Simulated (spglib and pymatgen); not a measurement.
Lu(Mo₃S₄)₂ structure problem

A powder of Lu(Mo3S4)2 is trigonal.

Simulated powder pattern, Cu Kα, λ = 1.54184 Å (kinematic, ideal powder, no thermal factors, no anomalous dispersion; the 18 strongest lines at most, above 1 %, up to 2θ = 90°):

| 2θ (°) | I/Imax (%) |
|---|---|
| 13.67 | 64 |
| 19.35 | 83 |
| 19.41 | 74 |
| 23.72 | 32 |
| 23.82 | 42 |
| 30.83 | 28 |
| 30.91 | 91 |
| 33.92 | 69 |
| 41.72 | 66 |
| 41.91 | 100 |
| 44.18 | 74 |
| 44.27 | 43 |
| 46.52 | 93 |
| 50.91 | 23 |
| 60.68 | 34 |
| 64.23 | 25 |
| 71.48 | 23 |
| 79.76 | 21 |

Problem. Assign Miller indices and find the cell.

Solution. Centring R, a = 9.1445 Å, b = 9.1445 Å, c = 11.2537 Å, α = 90.00°, β = 90.00°, γ = 120.00°. Lines: 13.67° (1 0 -1 1), 19.35° (0 1 -1 2), 19.41° (1 1 -2 0), 23.72° (0003), 23.82° (0 2 -2 1), 30.83° (2 -1 -1 3)+(1 1 -2 3), 30.91° (3 -1 -2 1)+(2 1 -3 1), 33.92° (3 -2 -1 2)+(1 2 -3 2), 41.72° (0 1 -1 5), 41.91° (4 -3 -1 1)+(1 3 -4 1), 44.18° (2 1 -3 4)+(3 -1 -2 4), 44.27° (3 1 -4 2)+(4 -1 -3 2), 46.52° (4 -2 -2 3)+(2 2 -4 3), 50.91° (5 -2 -3 1)+(3 2 -5 1), 60.68° (3 2 -5 4)+(5 -2 -3 4), 64.23° (4 -2 -2 6)+(2 2 -4 6), 71.48° (6 0 -6 0), 79.76° (1 5 -6 5)+(6 -5 -1 5). The structure behind the pattern has space group R-3, hexagonal axes (No. 148); the lines alone need not fix it.

The structure is the DFT-relaxed one (GGA, GGA+U or r2SCAN) of Materials Project entry mp-1104347. Analysis: spglib and pymatgen, 0.01 Å.
